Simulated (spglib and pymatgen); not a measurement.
Sr8Si2PtO14 structure problem

An unreduced description of a crystal follows.

```yaml
crystal:
  lattice:
    - [-21.67776, 0.00000, 6.80902]
    - [19.11173, 0.00000, 0.00000]
    - [9.55587, 2.89940, 0.00000]
  atoms:
    - { symbol: O, position: [0.92042, 0.64649, 0.35200] }
    - { symbol: O, position: [0.64562, 0.54009, 0.13200] }
    - { symbol: O, position: [0.43202, 0.19529, 0.58060] }
    - { symbol: O, position: [0.71462, 0.15969, 0.53820] }
    - { symbol: O, position: [0.33302, 0.97039, 0.06880] }
    - { symbol: O, position: [0.87382, 0.07719, 0.46960] }
    - { symbol: O, position: [0.81562, 0.37759, 0.06880] }
    - { symbol: O, position: [0.43402, 0.71889, 0.53820] }
    - { symbol: O, position: [0.27482, 0.86999, 0.46960] }
    - { symbol: O, position: [0.03412, 0.02839, 0.10440] }
    - { symbol: O, position: [0.50302, 0.74469, 0.13200] }
    - { symbol: O, position: [0.11452, 0.28399, 0.10440] }
    - { symbol: O, position: [0.22822, 0.41829, 0.35200] }
    - { symbol: O, position: [0.71662, 0.64089, 0.58060] }
    - { symbol: Pt, position: [0.57432, 0.17789, 0.06100] }
    - { symbol: Si, position: [0.86882, 0.82379, 0.01540] }
    - { symbol: Si, position: [0.27982, 0.57759, 0.01540] }
    - { symbol: Sr, position: [0.28562, 0.20869, 0.04980] }
    - { symbol: Sr, position: [0.86302, 0.15829, 0.04980] }
    - { symbol: Sr, position: [0.57952, 0.01909, 0.05740] }
    - { symbol: Sr, position: [0.77542, 0.85799, 0.05880] }
    - { symbol: Sr, position: [0.03172, 0.74839, 0.01960] }
    - { symbol: Sr, position: [0.56912, 0.34029, 0.05740] }
    - { symbol: Sr, position: [0.11692, 0.64879, 0.01960] }
    - { symbol: Sr, position: [0.37322, 0.49999, 0.05880] }
```

### Question
Determine the space group and list the independent atoms.

### Answer
Monoclinic, point group 2, Pearson symbol mS50; the primitive cell holds 25 atoms. Sites, in one of the equivalent choices of origin:

Space group C2 (No. 5); a = 19.112 Å, b = 5.799 Å, c = 7.276 Å, α = 90.00°, β = 110.65°, γ = 90.00°

```csv
atom,site,symmetry,x,y,z
Sr,4c,1,0.4779,0.0023,0.2011
Sr,4c,1,0.4076,0.4827,0.5426
Sr,4c,1,0.3342,0.5016,0.0052
Sr,4c,1,0.1861,0.4978,0.2887
Si,4c,1,0.1714,0.4806,0.7055
Pt,2a,2,0.0000,0.0034,0.0000
O,4c,1,0.1959,0.2077,0.7005
O,4c,1,0.0801,0.2420,0.1403
O,4c,1,0.4124,0.0251,0.4598
O,4c,1,0.0377,0.0073,0.7587
O,4c,1,0.3264,0.0389,0.0713
O,4c,1,0.2680,0.1489,0.3461
O,4c,1,0.0805,0.7632,0.1423
```

Structure: Materials Project mp-561245, relaxed with DFT. By spglib and pymatgen, symprec 0.01 Å.
